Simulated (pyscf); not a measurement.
Single points on ωB97X-D3(BJ)/def2-SVP structures (PySCF, gas phase). Correlated levels are frozen-core, on RHF or UHF. ΔMP2 is the change of the MP2 total energy from the triple- to the quadruple-zeta basis.

**Question.** How much does it cost (ΔH, 298 K, CCSD(T)/def2-TZVPP + ΔMP2(QZVPP)) to split H₂Al–BiH₂ at its Al–Bi bond into AlH₂• + BiH₂•?

**Answer.** Al–Bi to AlH₂• + BiH₂•: 224.2 kJ/mol. The radicals are drawn with the spin at the cut bond; how far it spreads was not checked. The CCSD(T) − MP2 part came from the unnamed code, without density fitting, on the same reference. The frozen core leaves the outer d or s,p core shells of the metals and heavy elements correlated in the MP2 and CC values, and def2-TZVPP describes them poorly, which can shift differences by a few kcal/mol. Elements past Kr carry the def2 core potentials, without spin-orbit coupling.
